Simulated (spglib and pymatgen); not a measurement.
Space group C2/m (No. 12); a = 18.3275 Å, b = 4.8879 Å, c = 13.5629 Å, α = 90.00°, β = 126.75°, γ = 90.00°

```json
[
 {"atom": "Ba", "site": "4i", "symmetry": "m", "x": "0.2642", "y": "0.0000", "z": "0.6627"},
 {"atom": "Ba", "site": "4i", "symmetry": "m", "x": "0.3982", "y": "0.0000", "z": "0.0558"},
 {"atom": "Cd", "site": "4i", "symmetry": "m", "x": "0.0412", "y": "0.0000", "z": "0.3105"},
 {"atom": "Cd", "site": "4i", "symmetry": "m", "x": "0.4087", "y": "0.0000", "z": "0.3460"},
 {"atom": "Sb", "site": "4i", "symmetry": "m", "x": "0.0800", "y": "0.0000", "z": "0.1249"},
 {"atom": "Sb", "site": "4i", "symmetry": "m", "x": "0.1541", "y": "0.0000", "z": "0.8024"},
 {"atom": "Sb", "site": "4i", "symmetry": "m", "x": "0.3884", "y": "0.0000", "z": "0.5431"}
]
```

**Question.** Do the factor-group analysis of the Γ-point phonons.

**Answer.** Point group 2/m, 14 atoms in the primitive cell, 42 modes. Γ = 14Ag + 7Bg + 7Au + 14Bu. Acoustic: Au + 2Bu. IR active: 6Au + 12Bu. Raman active: 14Ag + 7Bg. Silent: none. (Labels as in phonopy's character tables, standard setting.)

The structure is the DFT-relaxed one (GGA, GGA+U or r2SCAN) of Materials Project entry mp-1104804. Worked out with spglib and pymatgen to 0.01 Å.
